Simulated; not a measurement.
How far to go with the k-point mesh at a smearing width of 0.3 eV: CuZn (P4mm, 2 atoms in the cell)

```
CuZn
1.0
    2.94115     0.00000     0.00000
    0.00000     2.94115     0.00000
    0.00000     0.00000     2.94115
Zn Cu
1 1
Direct
  0.50000   0.50000   0.51700
  0.00000   0.00000   0.00000
```

Method: PBE, PAW files (plane waves).

Base settings: basis.ecutwfc = 420 eV; kpoints.mp_grid.grid = 11 11 11; hamiltonian.xc = pbe; hamiltonian.pseudopotentials = {kind: paw} (the program's default PAW files); scf.occupations.method = gaussian; scf.occupations.width = 0.1 eV.

In this ladder: scf.occupations.width = 0.3 eV.

The count of work is k-points × plane waves × bands × iterations; it is no time. 

The starting cell has typed, rounded lattice constants, without a prior relaxation at this level. Its lattice was rescaled by up to half a per cent. One atom was moved a little off its site on purpose. Spin polarisation is off. The program's pressure includes its estimate of the finite-basis (Pulay) stress.

```tsv
kpoints.mp_grid.grid	free energy less the last step's (meV/atom)	pressure (GPa)	largest difference of a force vector from the last step's (eV/Å)	count of work / last
4 4 4	-28.78	2.00	0.019	0.011
5 5 5	-5.07	3.39	0.004	0.012
6 6 6	34.26	3.43	0.006	0.027
7 7 7	-9.03	2.76	0.004	0.027
8 8 8	-5.55	3.01	0.001	0.051
10 10 10	1.11	2.93	0.001	0.086
12 12 12	1.26	3.02	0.001	0.13
15 15 15	-0.18	2.95	0.000	0.20
22 22 22	-0.13	2.93	0.000	0.64
26 26 26	0.00	2.93	0.000	1.0
```

Coarsest kpoints.mp_grid.grid that holds the pressure within 0.05 GPa of the last step, with all finer ones: 15 15 15, at 0.20 of the last step's count of work; the step before is off by 0.09 GPa.

Coarsest kpoints.mp_grid.grid that holds the free energy within 2 meV/atom of the last step, with all finer ones: 10 10 10, at 0.086 of the last step's count of work; the step before is off by 5.5 meV/atom.

Coarsest kpoints.mp_grid.grid that holds the forces within 0.005 eV/Å of the last step, with all finer ones: 7 7 7, at 0.027 of the last step's count of work; the step before is off by 0.006 eV/Å.

Two neighbours can agree and both be off: 5 5 5 and 6 6 6 differ by 0.04 GPa in the pressure, yet lie about 0.50 GPa from the last step.

Keys are those of the program.
